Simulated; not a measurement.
**Functionals side by side, with their cost (level): K₂AgIrF₆ (P1, 10 atoms in the cell)**

Cell: a = 6.2427 Å, b = 6.2427 Å, c = 6.2427 Å, α = 60.00°, β = 60.00°, γ = 60.00°.

Program: an electronic-structure code, default PAW files made with PBE; each row names its functional.

Base settings: basis.ecutwfc = 420 eV; kpoints.mp_grid.grid = 2 2 2; hamiltonian.xc = hse06; hamiltonian.pseudopotentials = {kind: paw} (the program's default PAW files); scf.occupations.method = fixed.

Differences are taken from HSE06, a reference of convenience: it is no measurement, and no ranking of the functionals follows.

Core times come from one kind of shared machine and are given to one figure; runs under 30 s give none.

The starting cell comes from a database of computed structures (which also holds hypothetical and non-ambient phases and stackings), without a prior relaxation at this level. Its atoms were displaced at random from the sites of space group no. 225. Spin-orbit coupling is off. In the base run, forces exceed 1 eV/Å. The program's pressure includes its estimate of the finite-basis (Pulay) stress.

```csv
level,gap on the mesh less reference (eV),pressure less reference (GPa),largest difference in the force on any atom (eV/Å),core time / reference (rough)
PBEsol,-2.379,-1.03,0.374,–
PBE0,0.797,0.00,0.022,1.0
HSE06,0.000,0.00,0.000,1
```

PBEsol ran in under 30 s, against roughly 100 s for HSE06.

Keys are those of the program.
